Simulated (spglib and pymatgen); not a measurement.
A powder of Ce2Fe17N3 is trigonal.

Simulated powder pattern, Ag Kα, λ = 0.560885 Å (kinematic, ideal powder, no thermal factors, no anomalous dispersion; the 18 strongest lines at most, above 1 %, up to 2θ = 30°):

```json
[
 {"2θ (°)": "10.68", "I/Imax (%)": "34"},
 {"2θ (°)": "11.62", "I/Imax (%)": "13"},
 {"2θ (°)": "12.85", "I/Imax (%)": "36"},
 {"2θ (°)": "13.37", "I/Imax (%)": "29"},
 {"2θ (°)": "14.85", "I/Imax (%)": "81"},
 {"2θ (°)": "14.99", "I/Imax (%)": "100"},
 {"2θ (°)": "15.30", "I/Imax (%)": "20"},
 {"2θ (°)": "15.40", "I/Imax (%)": "38"},
 {"2θ (°)": "15.44", "I/Imax (%)": "16"},
 {"2θ (°)": "16.74", "I/Imax (%)": "23"},
 {"2θ (°)": "21.16", "I/Imax (%)": "23"},
 {"2θ (°)": "21.31", "I/Imax (%)": "15"},
 {"2θ (°)": "21.39", "I/Imax (%)": "15"},
 {"2θ (°)": "21.46", "I/Imax (%)": "22"},
 {"2θ (°)": "23.67", "I/Imax (%)": "14"},
 {"2θ (°)": "25.87", "I/Imax (%)": "20"},
 {"2θ (°)": "26.60", "I/Imax (%)": "18"},
 {"2θ (°)": "29.96", "I/Imax (%)": "15"}
]
```

Problem. Assign Miller indices and find the cell.

Solution. Centring R, a = 8.6795 Å, b = 8.6795 Å, c = 12.5567 Å, α = 90.00°, β = 90.00°, γ = 120.00°. Lines: 10.68° (1 1 -2 3), 11.62° (2 1 -3 1), 12.85° (3 0 -3 0), 13.37° (0 2 -2 4), 14.85° (2 2 -4 0), 14.99° (3 0 -3 3)+(0 3 -3 3), 15.30° (2 1 -3 4), 15.40° (0006), 15.44° (2 0 -2 5), 16.74° (2 2 -4 3), 21.16° (1 4 -5 3)+(4 1 -5 3), 21.31° (2 1 -3 7), 21.39° (3 2 -5 4), 21.46° (2 2 -4 6), 23.67° (3 3 -6 3), 25.87° (6 0 -6 0), 26.60° (3 0 -3 9)+(0 3 -3 9), 29.96° (4 4 -8 0). The structure behind the pattern has space group R-3m, hexagonal axes (No. 166); the lines alone need not fix it.

Coordinates from mp-5662 of the Materials Project (computed, not measured). By spglib and pymatgen, symprec 0.01 Å.
